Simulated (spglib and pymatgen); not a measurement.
```yaml
crystal:
  lattice:
    - [3.25251, 0.00000, 0.00000]
    - [-1.62625, 2.81676, 0.00000]
    - [0.00000, 0.00000, 13.61727]
  atoms:
    - { symbol: Mo, position: [0.00000, 0.00000, 0.25915] }
    - { symbol: Mo, position: [0.00000, 0.00000, 0.74085] }
    - { symbol: Se, position: [0.66667, 0.33333, 0.86489] }
    - { symbol: Se, position: [0.33333, 0.66667, 0.13511] }
    - { symbol: S, position: [0.33333, 0.66667, 0.37059] }
    - { symbol: S, position: [0.66667, 0.33333, 0.62941] }
```

### Question
Give the reciprocal lattice vectors (with 2π) and the volume of the Brillouin zone.

### Answer
rows in 1/Å:
```
1.9318  1.1153  0.0000
0.0000  2.2306  0.0000
0.0000  0.0000  0.4614
```

Zone volume 1.988 Å⁻³.

### Question
How many irreducible k-points remain of a Γ-centred 8×8×2 mesh, with time reversal?

### Answer
20 of 128.

### Question
Give a standard band path and its points in this reciprocal basis.

### Answer
This is not unique; one that fits is the path of Hinuma et al. (seekpath, lattice type hP2): Γ–M, M–K, K–Γ, Γ–A, A–L, L–H, H–A, L–M, H–K.

| point | k1 | k2 | k3 |
|---|---|---|---|
| Γ | 0.0000 | 0.0000 | 0.0000 |
| M | 0.5000 | 0.0000 | 0.0000 |
| K | 0.3333 | 0.3333 | 0.0000 |
| A | 0.0000 | 0.0000 | 0.5000 |
| L | 0.5000 | 0.0000 | 0.5000 |
| H | 0.3333 | 0.3333 | 0.5000 |

The structure is the DFT-relaxed one (GGA, GGA+U or r2SCAN) of Materials Project entry mp-1221404. (spglib and pymatgen; tolerance 0.01 Å.)
